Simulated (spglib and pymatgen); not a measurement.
Space group I4/mmm (No. 139); a = 4.0814 Å, b = 4.0814 Å, c = 11.3934 Å, α = 90.00°, β = 90.00°, γ = 90.00°

```csv
atom,site,symmetry,x,y,z
Ca,2a,4/mmm,0.0000,0.0000,0.0000
Al,4d,-4m2,0.0000,0.5000,0.2500
Zn,4e,4mm,0.0000,0.0000,0.3919
```

Problem. List the strongest reflections for Fe Kα radiation (λ = 1.93735 Å).

Solution. Simulated powder pattern, Fe Kα, λ = 1.93735 Å (kinematic, ideal powder, no thermal factors, no anomalous dispersion; the 30 strongest lines at most, above 1 %, up to 2θ = 90°):

```
2θ (°)  d (Å)  I/Imax (%)    hkl
------  -----  ----------  -----
19.58   5.697         3.3  (002)
29.20   3.842          86  (101)
39.22   2.886          75  (110)
39.76   2.848         2.3  (004)
40.78   2.780          90  (103)
44.21   2.574         100  (112)
56.68   2.041          87  (200)
57.09   2.027          61  (114)
58.27   1.990          91  (105)
61.34   1.899         5.8  (006)
65.02   1.802          20  (211)
71.46   1.659         2.0  (204)
72.15   1.645          33  (213)
79.69   1.512         1.3  (107)
84.34   1.443          28  (220)
85.68   1.425          62  (215)
85.71   1.424         8.7  (008)
88.34   1.390         9.2  (206)
```

Coordinates from mp-30175 of the Materials Project (computed, not measured). (spglib and pymatgen; tolerance 0.01 Å.)
